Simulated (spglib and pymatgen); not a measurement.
# ScTe in P6₃/mmc

```cif
data_Sc4Te4
_chemical_formula_sum 'Sc4 Te4'
_space_group_name_H-M_alt 'P63/mmc'
_space_group_IT_number 194
_space_group_name_Hall '-P 6c 2c'
_cell_length_a 4.14241
_cell_length_b 4.14241
_cell_length_c 13.73891
_cell_angle_alpha 90.000
_cell_angle_beta 90.000
_cell_angle_gamma 120.000
loop_
_atom_site_label
_atom_site_type_symbol
_atom_site_symmetry_multiplicity
_atom_site_Wyckoff_symbol
_atom_site_fract_x
_atom_site_fract_y
_atom_site_fract_z
_atom_site_occupancy
Sc1 Sc 4 f 0.66667 0.33333 0.11909 1
Te1 Te 2 c 0.33333 0.66667 0.25000 1
Te2 Te 2 a 0.00000 0.00000 0.00000 1
```

Q: What layers does a cut along (001) meet, and what is the surface unit cell?

A: Surface mesh 4.142 Å × 4.142 Å, angle 120.0°, area 14.86 Å². The stacking repeats (up to a lateral shift) every 13.739 Å. Layers (atoms within 0.1 Å grouped), per mesh:

| layer | height (Å) | atoms | gap to next (Å) |
|---|---|---|---|
| 1 | 0.00 | Sc | 1.64 |
| 2 | 1.64 | Te | 1.64 |
| 3 | 3.27 | Sc | 1.80 |
| 4 | 5.07 | Te | 1.80 |
| 5 | 6.87 | Sc | 1.64 |
| 6 | 8.51 | Te | 1.64 |
| 7 | 10.14 | Sc | 1.80 |
| 8 | 11.94 | Te | 1.80 |

Coordinates from mp-1079832 of the Materials Project (computed, not measured). Analysis: spglib and pymatgen, 0.01 Å.
